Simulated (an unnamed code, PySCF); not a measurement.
A series of C-H bond dissociation energy values:

A. COC(C)OC → CO[C](C)OC + H atom
B. CC(C)(C)[SiH3] [tert-butylsilane] → [CH2]C(C)(C)[SiH3] + H atom
C. C[C@@H]1CC[C@H](C)C1 → [CH2][C@@H]1CC[C@H](C)C1 + H atom
D. COC(C)OC -> [CH2]C(OC)OC + H atom
E. COC(C)OC -> [CH2]OC(C)OC + H atom

Quantity: bond dissociation energy (enthalpy at 298 K, with B3LYP-D3(BJ) rigid-rotor harmonic-oscillator terms), kcal/mol. Geometries: B3LYP-D3(BJ)/def2-TZVP minima from the unnamed code, one conformer each, not searched for the lowest. Frequencies are from the unnamed code or PySCF. Cores are frozen in the correlated levels unless marked. UHF or UKS for open shells. Spin-orbit coupling is left out. Non-relativistic. Basis-set limits of correlation are two-point, X^-3; Hartree-Fock from the larger set. [CCSD(T)-MP2]/basis is that difference in the basis named.

```json
[
 {"": "A", "HF/6-31G (unnamed code)": "70.2", "PBE0/def2-TZVPD (unnamed code)": "89.2", "wB97X-V/def2-TZVPD (unnamed code)": "92.9", "RI-MP2/CBS(cc-pV(T+d)Z,cc-pV(Q+d)Z)+[CCSD(T)-MP2]/cc-pV(T+d)Z (unnamed code)": "96.1"},
 {"": "B", "HF/6-31G (unnamed code)": "73.9", "PBE0/def2-TZVPD (unnamed code)": "94.6", "wB97X-V/def2-TZVPD (unnamed code)": "98.5", "RI-MP2/CBS(cc-pV(T+d)Z,cc-pV(Q+d)Z)+[CCSD(T)-MP2]/cc-pV(T+d)Z (unnamed code)": "99.9"},
 {"": "C", "HF/6-31G (unnamed code)": "74.7", "PBE0/def2-TZVPD (unnamed code)": "97.1", "wB97X-V/def2-TZVPD (unnamed code)": "100.8", "RI-MP2/CBS(cc-pV(T+d)Z,cc-pV(Q+d)Z)+[CCSD(T)-MP2]/cc-pV(T+d)Z (unnamed code)": "102.0"},
 {"": "D", "HF/6-31G (unnamed code)": "77.0", "PBE0/def2-TZVPD (unnamed code)": "99.8", "wB97X-V/def2-TZVPD (unnamed code)": "103.4", "RI-MP2/CBS(cc-pV(T+d)Z,cc-pV(Q+d)Z)+[CCSD(T)-MP2]/cc-pV(T+d)Z (unnamed code)": "104.6"},
 {"": "E", "HF/6-31G (unnamed code)": "72.5", "PBE0/def2-TZVPD (unnamed code)": "91.1", "wB97X-V/def2-TZVPD (unnamed code)": "94.1", "RI-MP2/CBS(cc-pV(T+d)Z,cc-pV(Q+d)Z)+[CCSD(T)-MP2]/cc-pV(T+d)Z (unnamed code)": "96.5"}
]
```
